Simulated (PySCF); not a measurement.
Gas-phase reaction: ZnCl₂ + 2 HOCl ⇌ Zn(OH)₂ + 4 Cl

Computed with PySCF and rigid-rotor harmonic-oscillator thermochemistry at 1 bar. † marks an energy on the PBE0/def2-TZVP geometry and frequencies; other levels use their own. 6-31G* has spherical d functions here. Open shells (unrestricted): Cl (multiplicity 2); the rest are closed-shell singlets. Spin-orbit splitting is ignored; it lowers the true energy and changes the entropy of Cl. B3LYP is the form with VWN-RPA correlation. Zn: all electrons, no relativistic terms. Zn(OH)₂: computed as isolated molecules; such fragments, hydroxides, amides, oligomers or adducts are transient or little studied in the gas.

PBE/def2-TZVP† gives ΔH°(298 K) = 574 kJ.

### Question
What do PBE0/def2-TZVP, B3LYP/6-31G*, PBE0/def2-QZVP† give?

### Answer
PBE0/def2-TZVP: 540 kJ; B3LYP/6-31G*: 433 kJ; PBE0/def2-QZVP†: 539 kJ. For scale, ΔH°(298 K) is 574 kJ at this level, 547 kJ at ωB97M-V/def2-TZVP†, and runs from 175 to 714 kJ over the 19 levels computed.
